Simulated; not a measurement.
**ZrSeS (1T monolayer): converging the G0W0 gap**

Wanted: a G0W0 gap for ZrSeS (1T monolayer) that is converged in bands and cutoff, or an estimate of the limit.

Method: G0W0 on PBE, plane waves, PAW; PAW set soft_1.

**1. Starting point**

The cell holds 3 atoms: 1 Zr, 1 S and 1 Se. Its edges and angles: a = 3.707 Å, b = 3.707 Å, c = 29.300 Å, α = 90.0°, β = 90.0°, γ = 120.0°. Vacuum lies along c.

The structure was relaxed with PBE-D3(BJ). The runs that relaxed it are not among those shown. The Coulomb interaction is cut off across the vacuum.

**2. 207 empty bands, screening to 41 eV**

G0W0 replaces the xc potential by the self-energy, built once from these orbitals. Only a window of levels is corrected, while the sums run over the empty bands that the input names. This step takes PAW set soft_1 files.

input.yaml

```yaml
crystal:
  lattice:
    - [3.7074588452, 0.0, 0.0]
    - [-1.8537294226, 3.2107535434, 0.0]
    - [0.0, 0.0, 29.3]
  atoms:
    - { symbol: Zr, position: [0.0, 0.0, 0.5041733758] }
    - { symbol: S, position: [0.3333333333, 0.6666666667, 0.5518576234] }
    - { symbol: Se, position: [0.6666666667, 0.3333333333, 0.4481423766] }
  periodic: [true, true, false]
kpoints:
  mp_grid: { grid: [6, 6, 1] }
hamiltonian:
  xc: pbe
  pseudopotentials: { kind: paw, paw: { folder: soft_1 } }
scf:
  occupations: { method: fixed }
gw:
  n_empty_bands: 207
  ecut_chi: 41
  qp_bands: [v2, c2]
  qp_kpoints: band_edges
  screening: { model: contour_deformation }
```

Started as:

```console
$ dft run input.yaml --threads 4 --pin off --max-ram 17510MiB --backend cpu --events-out ev --progress --plain --runs-dir out
```

Numbers of over 12 decimals in the logs are rounded to 6 here.

Log:

```text
Engine: dft, aarch64-unknown-linux-gnu
Pseudopotentials: kind: paw
Pseudopotential: Zr, paw, valence charge 12, recommended cutoff 420 eV (normal), soft_1/Zr.paw
Pseudopotential: S, paw, valence charge 6, recommended cutoff 420 eV (normal), soft_1/S.paw
Pseudopotential: Se, paw, valence charge 16, recommended cutoff 420 eV (normal), soft_1/Se.paw
Functional definition: PBE
  parameter kappa = 0.804
  parameter beta = 0.066725
  exchange = pbe_x(kappa = kappa, mu = beta*pi^2/3)
  correlation = pbe_c(beta = beta)
Crystal: 3 atoms, lattice volume = 348.779 Å³
Basis set: ecut = 420 eV, 6865 PW (Γ)
Bands: 21, of which v1, the nominal top of the filled ones, is band 17 counted from 1 (16 counted from 0)
Symmetry: 6 space group operations
Space group: P3m1 (ITA 156), of the structure as read, at distance tolerance 7.0e-5 Å
k-points: 7 of 36 (time reversal used)
Non-local potential: Zr, projectors of the file, l = 0: 3, l = 1: 2, l = 2: 2, l = 3: 1
Non-local potential: S, projectors of the file, l = 0: 2, l = 1: 2, l = 2: 1
Non-local potential: Se, projectors of the file, l = 0: 2, l = 1: 2, l = 2: 3, l = 3: 1
PAW form: soft (Blöchl's): semilocal exchange-correlation on the pseudo side does not see the compensation charge
PAW one-centre angular grid: Zr, 590 points (default); XC on 64 Gauss nodes
PAW one-centre angular grid: S, 110 points (default); XC on 64 Gauss nodes
PAW one-centre angular grid: Se, 590 points (default); XC on 64 Gauss nodes
Initial density: superposition of atomic densities (neutral atoms: chi_scale 0, normalization atom)
Initial wavefunctions: pseudopotential atomic-orbital guess
Functional: x = pbe(κ = 0.804, μ = 0.219515), c = pbe(β = 0.066725)
SCF iter   1: F=—  HF=-10560.030431 eV  |F-HF|=—  |Δ(HF+E_count)|=         —  Δρ=2.03e-2  dr2=2.29e0  ethr=3.10e-3  ⟨swp⟩=7.1  Hψ=821  notcnv=0  defer=14
preconditioner: auto → none  [insulator: Δε(μ)=1.306 eV  Ē_g=8.249 eV  n_scr=16 (ndim 8)  ℏωp=8.0 eV  f_vac=0.759  ε∞_Penn≈1.9]
SCF iter   2: F=—  HF=-10559.501007 eV  |F-HF|=—  |Δ(HF+E_count)|=   5.29e-1  Δρ=1.09e-2  dr2=7.91e-1  ethr=3.10e-3  ⟨swp⟩=4.6  Hψ=418  notcnv=0  defer=14
SCF iter   3: F=—  HF=-10559.440320 eV  |F-HF|=—  |Δ(HF+E_count)|=   6.07e-2  Δρ=6.49e-3  dr2=4.45e-1  ethr=2.33e-3  ⟨swp⟩=4.1  Hψ=301  notcnv=0  defer=13
SCF iter   4: F=—  HF=-10559.382843 eV  |F-HF|=—  |Δ(HF+E_count)|=   5.75e-2  Δρ=3.67e-3  dr2=1.18e-1  ethr=1.31e-3  ⟨swp⟩=3.3  Hψ=239  notcnv=0  defer=14
SCF iter   5: F=—  HF=-10559.386265 eV  |F-HF|=—  |Δ(HF+E_count)|=   3.42e-3  Δρ=2.54e-3  dr2=1.63e-1  ethr=3.48e-4  ⟨swp⟩=3.6  Hψ=262  notcnv=0  defer=14
SCF iter   6: F=—  HF=-10559.375503 eV  |F-HF|=—  |Δ(HF+E_count)|=   1.08e-2  Δρ=1.43e-3  dr2=4.44e-2  ethr=3.48e-4  ⟨swp⟩=2.0  Hψ=207  notcnv=0  defer=14
SCF iter   7: F=—  HF=-10559.371899 eV  |F-HF|=—  |Δ(HF+E_count)|=   3.60e-3  Δρ=4.57e-4  dr2=3.62e-3  ethr=1.30e-4  ⟨swp⟩=2.7  Hψ=216  notcnv=0  defer=14
SCF iter   8: F=—  HF=-10559.371853 eV  |F-HF|=—  |Δ(HF+E_count)|=   4.64e-5  Δρ=9.06e-5  dr2=4.10e-5  ethr=1.07e-5  ⟨swp⟩=3.1  Hψ=256  notcnv=0  defer=14
SCF iter   9: F=—  HF=-10559.371866 eV  |F-HF|=—  |Δ(HF+E_count)|=   1.27e-5  Δρ=6.10e-5  dr2=4.54e-5  ethr=1.21e-7  ⟨swp⟩=3.9  Hψ=338  notcnv=0  defer=14
SCF iter  10: F=—  HF=-10559.371857 eV  |F-HF|=—  |Δ(HF+E_count)|=   9.07e-6  Δρ=7.34e-6  dr2=4.86e-7  ethr=1.21e-7  ⟨swp⟩=3.1  Hψ=241  notcnv=0  defer=14
SCF iter  11: F=-10559.371857 eV  HF=-10559.371857 eV  |F-HF|=8.05e-8  |Δ(HF+E_count)|=   1.10e-7  Δρ=2.74e-6  dr2=8.11e-8  ethr=2.94e-10  ⟨swp⟩=13.4  Hψ=921  notcnv=0
SCF 1 converged in 11 iterations: F = -10559.371857 eV  dr2 = 8.11e-8
  greatest PAW one-centre occupation: 1.000 electrons in one spin orbital (limit 2), on the Se atom at site 2 (counted from 0), in its partial waves of l = 2
NSCF: frozen V_eff on 7 k-points
G₀W₀ screening: q 1/7
[... further progress lines ...]
SCF converged after 11 iterations
Free energy (F): -10559.371857 eV
Harris-Foulkes:  -10559.371857 eV  (|F-HF|=8.05e-8)
Internal energy: -10559.371857 eV  (E = F + TS)
E sigma→0 (E₀):  -10559.371857 eV
Fermi energy:    -5.796314 eV
--- Per-component energies (eV) ---
  E_band       = -1003.311983
  E_kinetic    = 532.107277
  E_local      = -55188.544743  (includes V_loc(G=0)·N_el)
  E_nonlocal   = -247.324517
  E_hartree    = 27274.267420
  E_xc         = -329.538181
  E_vxc        = -356.811671  (∫ρ·V_xc dr)
  E_paw        = -5701.834037  (= ΣΔE_a)
  E_vpaw       = -291.269518  (= ΣTr[D̂ρ^β])
  E_aug_tail   = -0.000399  (compensation charges beyond the density's cutoff)
  E_ewald      = 23101.495323
  E_smearing   = -0.000000  (= −TS)
  E_closure    = -0.000000  (closes the sum)
  Σ components = -10559.371857   (vs F -10559.371857, Δ=0.00e0)
--- Band table (eV; the first three rows and the last of 7) ---
  k-point 0: bands = [... 13 lower, -8.6673, -7.0037, -5.7963, -5.7963, -4.5615, -4.5615, -3.7977, -1.0682]
  k-point 1: bands = [... 13 lower, -8.5487, -7.3789, -6.5609, -6.4263, -4.5761, -3.8021, -3.3786, -1.8839]
  k-point 2: bands = [... 13 lower, -8.5238, -8.4687, -6.9523, -6.8211, -4.9842, -3.1445, -2.8988, -1.1832]
  k-point 6: bands = [... 13 lower, -9.1769, -8.0535, -7.8328, -7.7638, -3.8010, -3.3116, -3.0545, -1.1837]
--- G₀W₀: contour deformation, 7 samples at zero and on the imaginary axis and 2 off it, 36 q-points, 207 empty bands' worth ---
  eigenvalues of the whole cell's RPA ε∞ on this k-mesh (on a slab, of 1 + 4πα/V) = 1.1633, 4.7089, 4.7089; static W/v taken at q = 0 is 0.431871
  gw.qp_kpoints: band_edges: 6 of 7 stored k-points solved, in 1 pass; an edge of the gap read off the rows below is read off those points alone
    valence top: of the k-points left out ik 5 came nearest to being solved in a further pass, in band 17 (counted from 1, as in the quasiparticle table): it holds the edge there only if its correction is more favourable than any solved in that band by at least 1.455 eV; those differ by 0.219 eV
    conduction bottom: of the k-points left out ik 5 came nearest to being solved in a further pass, in band 18 (counted from 1, as in the quasiparticle table): it holds the edge there only if its correction is more favourable than any solved in that band by at least 0.778 eV; those differ by 0.131 eV
    ik  band        ε_KS         Σx   Σc(E_QP)       V_xc       Z   E_QP_lin       E_QP  E_QP is
     0    16     -5.7963   -17.6052     1.7661   -15.7667  0.7030    -5.8689    -5.8687  root
     0    17     -5.7963   -17.6052     1.7661   -15.7667  0.7030    -5.8689    -5.8687  root
     0    18     -4.5615   -10.4963    -4.5636   -15.9370  0.6920    -3.6180    -3.6844  root
     0    19     -4.5615   -10.4963    -4.5636   -15.9370  0.6920    -3.6180    -3.6844  root
     1    16     -6.5609   -17.0708     2.2389   -14.6175  0.6890    -6.7779    -6.7751  root
     1    17     -6.4263   -16.9989     1.5754   -15.3444  0.6940    -6.5058    -6.5054  root
     1    18     -4.5761   -10.2987    -4.3043   -15.4196  0.6926    -3.7052    -3.7596  root
     1    19     -3.8021   -11.0263    -4.5982   -16.4799  0.6755    -2.8807    -2.9467  root
     2    16     -6.9523   -17.3340     2.3983   -14.7194  0.6793    -7.1715    -7.1685  root
     2    17     -6.8211   -17.3384     2.0346   -15.1435  0.6883    -6.9829    -6.9814  root
     2    18     -4.9842    -9.9621    -4.0011   -14.7198  0.6980    -4.1846    -4.2276  root
     2    19     -3.1445   -10.8859    -5.3706   -17.1795  0.6579    -2.1492    -2.2214  root
     3    16     -7.3026   -17.2585     2.5527   -14.4392  0.6721    -7.5738    -7.5693  root
     3    17     -6.8182   -17.5965     2.2561   -15.1451  0.6890    -7.0157    -7.0135  root
     3    18     -5.1548   -10.1106    -3.8357   -14.6925  0.6990    -4.3700    -4.4086  root
     3    19     -2.9257   -11.0795    -5.7750   -17.8323  0.6569    -1.8503    -1.9480  root
     4    16     -7.3720   -16.9481     2.0143   -14.8040  0.6724    -7.5034    -7.5019  root
     4    17     -6.6305   -17.5202     2.3320   -14.9892  0.6868    -6.8319    -6.8296  root
     4    18     -4.2534   -10.1301    -4.5891   -15.5360  0.6829    -3.3798    -3.4367  root
     4    19     -3.8280   -10.5007    -4.3009   -15.5946  0.6791    -2.9828    -3.0351  root
     6    16     -7.8328   -17.5228     2.5836   -14.7560  0.6500    -8.0192    -8.0160  root
     6    17     -7.7638   -17.4385     2.8699   -14.2767  0.6631    -8.0619    -8.0555  root
     6    18     -3.8010    -9.9911    -5.1498   -16.0038  0.6759    -2.8705    -2.9382  root
     6    19     -3.3116   -10.7309    -4.9664   -16.5672  0.6644    -2.3718    -2.4417  root
```

Run time: 66 s. Hardware: 4 threads of Arm Neoverse V1, shared host; peak memory 2 GiB.

Numbers from this step:

| Quantity | Value |
| --- | --- |
| bands summed | 224 |
| plane waves in the screening matrix | 181 |
| q-points in the mesh | 36 |
| G0W0 gap on the mesh | 1.460 eV |
| k of the valence top | 0, 0, 0 |
| k of the conduction bottom | 0, -0.5, 0 |
| starting gap on the mesh | 0.6415 eV |
| Z at the valence top | 0.7030 |
| Z at the conduction bottom | 0.6990 |
| least direct G0W0 gap on the computed points | 2.184 eV |

The gap on the mesh goes from 0.64 eV to 1.46 eV, a correction of +0.82 eV. Between the two edge states, bare exchange in place of the xc potential would open the gap by 6.42 eV, and correlation takes back 5.60 eV.

**3. 514 empty bands, screening to 75 eV**

Another rung: the empty bands reach about as high as the screening cutoff, so the two stay in balance.

input.yaml, as its differences from that of step 2:

```diff
@@ -17,5 +17,6 @@
   occupations: { method: fixed }
+  convergence: { dr2_threshold: 1.0e-10 }
 gw:
-  n_empty_bands: 207
-  ecut_chi: 41
+  n_empty_bands: 514
+  ecut_chi: 75.0
   qp_bands: [v2, c2]
```

Log:

```text
[...]
Crystal: 3 atoms, lattice volume = 348.779 Å³
Basis set: ecut = 420 eV, 6865 PW (Γ)
Bands: 21, of which v1, the nominal top of the filled ones, is band 17 counted from 1 (16 counted from 0)
Symmetry: 6 space group operations
[...]
k-points: 7 of 36 (time reversal used)
[...]
SCF iter   1: F=—  HF=-10560.030431 eV  |F-HF|=—  |Δ(HF+E_count)|=         —  Δρ=2.03e-2  dr2=2.29e0  ethr=3.10e-3  ⟨swp⟩=7.1  Hψ=821  notcnv=0  defer=14
[...]
SCF iter  15: F=-10559.371857 eV  HF=-10559.371857 eV  |F-HF|=2.00e-11  |Δ(HF+E_count)|=  7.28e-11  Δρ=3.70e-8  dr2=9.72e-12  ethr=1.00e-12  ⟨swp⟩=11.0  Hψ=745  notcnv=0
SCF 1 converged in 15 iterations: F = -10559.371857 eV  dr2 = 9.72e-12
[...]
NSCF: frozen V_eff on 7 k-points
G₀W₀ screening: q 1/7
[... further progress lines ...]
SCF converged after 15 iterations
Free energy (F): -10559.371857 eV
[...]
Internal energy: -10559.371857 eV  (E = F + TS)
E sigma→0 (E₀):  -10559.371857 eV
Fermi energy:    -5.796234 eV
[...]
--- Band table (eV; the first three rows and the last of 7) ---
  k-point 0: bands = [... 13 lower, -8.6672, -7.0036, -5.7962, -5.7962, -4.5615, -4.5615, -3.7976, -1.0681]
  k-point 1: bands = [... 13 lower, -8.5486, -7.3789, -6.5608, -6.4262, -4.5761, -3.8020, -3.3785, -1.8839]
  k-point 2: bands = [... 13 lower, -8.5238, -8.4687, -6.9522, -6.8211, -4.9842, -3.1445, -2.8988, -1.1832]
  k-point 6: bands = [... 13 lower, -9.1769, -8.0534, -7.8328, -7.7637, -3.8009, -3.3116, -3.0544, -1.1837]
[...]
bands read: the sum over 531 bands ends inside a degenerate multiplet in 1 slot, whose members it reads at an even weight; the widest, k=0: bands 531 to 532 (counted from 1) at 1/2 each
[...]
0    16     -5.7962   -17.6052     1.4773   -15.7667  0.6958    -6.1648    -6.1573  root
     0    17     -5.7962   -17.6052     1.4773   -15.7667  0.6958    -6.1648    -6.1573  root
     0    18     -4.5615   -10.4963    -4.7881   -15.9370  0.6866    -3.8765    -3.9089  root
     0    19     -4.5615   -10.4963    -4.7881   -15.9370  0.6866    -3.8765    -3.9089  root
     1    16     -6.5608   -17.0707     1.9989   -14.6175  0.6821    -7.0292    -7.0151  root
     1    17     -6.4262   -16.9989     1.3121   -15.3444  0.6875    -6.7754    -6.7685  root
     1    18     -4.5761   -10.2988    -4.5250   -15.4196  0.6874    -3.9537    -3.9802  root
     1    19     -3.8020   -11.0264    -4.8398   -16.4799  0.6702    -3.1586    -3.1883  root
[...]
6    16     -7.8328   -17.5228     2.3646   -14.7560  0.6430    -8.2497    -8.2349  root
     6    17     -7.7637   -17.4384     2.6664   -14.2767  0.6564    -8.2787    -8.2591  root
     6    18     -3.8009    -9.9912    -5.3725   -16.0038  0.6719    -3.1275    -3.1607  root
     6    19     -3.3116   -10.7309    -5.2062   -16.5672  0.6582    -2.6487    -2.6815  root
```

Wall time 6.4 min (4 threads); peak memory 5.5 GiB; 25 min of CPU time.

Numbers from this step:

| Property | Result |
| --- | --- |
| bands summed | 531 |
| plane waves in the screening matrix | 539 |
| q-points in the mesh | 36 |
| G0W0 gap on the mesh | 1.540 eV |
| k of the valence top | 0, 0, 0 |
| k of the conduction bottom | 0, -0.5, 0 |
| starting gap on the mesh | 0.6415 eV |
| Z at the valence top | 0.6958 |
| Z at the conduction bottom | 0.6940 |
| least direct G0W0 gap on the computed points | 2.248 eV |

Against the run with 6×6×1 mesh, 207 empty bands, screening to 41 eV, PAW set soft_1 files, the gap moves by +0.08 eV.

**4. Convergence and cost**

Times are wall times on 4 threads of Arm Neoverse V1, shared host, good to a factor of about two.

| mesh | files | frequency | bands summed | cutoff (eV) | start (eV) | G0W0 (eV) | time | host memory (GiB) |
| --- | --- | --- | --- | --- | --- | --- | --- | --- |
| 6×6×1 | PAW set soft_1 | contour deformation | 224 | 41 | 0.642 | 1.460 | 66 s | 2.0 |
| 6×6×1 | PAW set soft_1 | contour deformation | 531 | 75 | 0.642 | 1.540 | 6.4 min | 5.5 |

The parts of the quasiparticle energy at the two band edges (eV; QP = start + Σx + Σc − Vxc):

| run | edge | start | Σx | Σc | Vxc | Z | QP |
| --- | --- | --- | --- | --- | --- | --- | --- |
| 224 bands | valence top | -5.80 | -17.61 | 1.77 | -15.77 | 0.70 | -5.87 |
| 224 bands | conduction bottom | -5.15 | -10.11 | -3.84 | -14.69 | 0.70 | -4.41 |
| 531 bands | valence top | -5.80 | -17.61 | 1.48 | -15.77 | 0.70 | -6.16 |
| 531 bands | conduction bottom | -5.15 | -10.11 | -4.04 | -14.69 | 0.69 | -4.62 |

**5. What came out**

```json
{"224 bands, 41 eV": "1.460 eV", "531 bands, 75 eV": "1.540 eV", "estimated limit in bands and cutoff": "1.60 eV", "mesh and start": "6×6×1, PBE"}
```

In words: A line in one over the bands through the two rungs gives 1.60 eV, +0.06 eV from the top rung; with two points alone it is an unchecked estimate. The rungs stand 0.14 eV (224 bands) and 0.06 eV (531 bands) from it. From 224 to 531 bands the gap moves by +0.08 eV while the time grows 5.8-fold. Σc changes by −0.29 eV at the valence top and −0.21 eV at the conduction bottom, so the levels themselves move more than the gap between them. The mesh in the plane is coarse for a sheet; gap and any exciton binding can still move on denser ones. The many-body steps are scalar-relativistic: spin-orbit coupling is not in them.

[Paths, hosts, dates, memory and timing lines, banners, echoed tables and standing remarks are left out of the program output.]

[Logs are printed without paths, hosts, clocks, repeated set-up lines and the standing remarks that a program may print on its own settings, such as how far it seeks lower states.]

[Runs of the session that timed out or met a known fault of the program may be left out.]

[Cells called generated may have been cut or substituted from an entry of the Crystallography Open Database or the Materials Project.]

[Hosts, paths, dates, database ids (printed as entryN), source tags and the programs' standing remarks are cut or masked in the printed files.]
